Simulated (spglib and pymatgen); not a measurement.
# Cr5B3: one structure

Cr₅B₃: tetragonal, a = 5.4105 Å, b = 5.4105 Å, c = 9.8641 Å, α = 90.00°, β = 90.00°, γ = 90.00°.

**Question.** Compute d for (121) and (1 2 -1) and their interplanar angle.

**Answer.** d(121) = 2.350 Å, d(1 2 -1) = 2.350 Å, angle between normals 27.6°; both lie in the zone [-2 1 0].

**Question.** Compute d for (1 2 -1) and (3 -1 2) and their interplanar angle.

**Answer.** d(1 2 -1) = 2.350 Å, d(3 -1 2) = 1.616 Å, angle between normals 87.0°; both lie in the zone [3 -5 -7].

**Question.** Compute d for (112) and (310) and their interplanar angle.

**Answer.** d(112) = 3.023 Å, d(310) = 1.711 Å, angle between normals 45.0°; both lie in the zone [-1 3 -1].

The structure is the DFT-relaxed one (GGA, GGA+U or r2SCAN) of Materials Project entry mp-15617. Worked out with spglib and pymatgen to 0.01 Å.
